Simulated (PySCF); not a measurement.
Gas-phase reaction: TeF₄ + H₂ → H₂Te + 2 F₂

Method: PySCF energies plus ideal-gas RRHO corrections (1 bar). † marks an energy on the PBE0/def2-TZVP geometry and frequencies. MP2 and CCSD(T) freeze the core. All species are closed-shell singlets. Te: scalar-relativistic def2 core potential, no spin-orbit coupling. MP2 isn't extrapolated to the basis-set limit. CCSD(T) isn't extrapolated to the basis-set limit.

| level | ΔH°(298 K), kJ |
|---|---|
| CCSD(T)/def2-SVP† | 857 |
| CCSD(T)/def2-TZVPP† | [?] |
| MP2/def2-SVP† | [?] |
| MP2/def2-TZVPP† | 1048 |
| ωB97M-V/def2-TZVP† | 1021 |

Q: Some entries are withheld; supply them.

A: 
- CCSD(T)/def2-TZVPP†, ΔH°(298 K), kJ: 982
- MP2/def2-SVP†, ΔH°(298 K), kJ: 935
